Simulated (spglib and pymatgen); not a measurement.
## CsMgGaF₆ in Imma

Space group Imma (No. 74); a = 7.338 Å, b = 7.384 Å, c = 10.419 Å, α = β = γ = 90.00°

```tsv
atom	site	symmetry	x	y	z
Cs	4e	mm2	0.0000	0.2500	0.6214
Mg	4c	.2/m.	0.2500	0.2500	0.2500
Ga	4a	2/m..	0.0000	0.0000	0.0000
F	4e	mm2	0.0000	0.7500	0.0661
F	4e	mm2	0.0000	0.2500	0.3183
F	16j	1	0.1861	0.0533	0.1210
```

**Question.** Expand the sites to the full conventional cell.

**Answer.** 36 atoms, in fractional coordinates:

```tsv
atom	x	y	z
Cs	0.0000	0.2500	0.6214
Cs	0.0000	0.7500	0.3786
Cs	0.5000	0.2500	0.8786
Cs	0.5000	0.7500	0.1214
Mg	0.2500	0.2500	0.2500
Mg	0.2500	0.7500	0.7500
Mg	0.7500	0.2500	0.2500
Mg	0.7500	0.7500	0.7500
Ga	0.0000	0.0000	0.0000
Ga	0.0000	0.5000	0.0000
Ga	0.5000	0.0000	0.5000
Ga	0.5000	0.5000	0.5000
F	0.0000	0.2500	0.9339
F	0.0000	0.7500	0.0661
F	0.5000	0.2500	0.5661
F	0.5000	0.7500	0.4339
F	0.0000	0.2500	0.3183
F	0.0000	0.7500	0.6817
F	0.5000	0.2500	0.1817
F	0.5000	0.7500	0.8183
F	0.1861	0.0533	0.1210
F	0.1861	0.4467	0.1210
F	0.1861	0.5533	0.8790
F	0.1861	0.9467	0.8790
F	0.3139	0.0533	0.3790
F	0.3139	0.4467	0.3790
F	0.3139	0.5533	0.6210
F	0.3139	0.9467	0.6210
F	0.6861	0.0533	0.3790
F	0.6861	0.4467	0.3790
F	0.6861	0.5533	0.6210
F	0.6861	0.9467	0.6210
F	0.8139	0.0533	0.1210
F	0.8139	0.4467	0.1210
F	0.8139	0.5533	0.8790
F	0.8139	0.9467	0.8790
```

Structure: Materials Project mp-1225927, relaxed with DFT. Worked out with spglib and pymatgen to 0.01 Å.
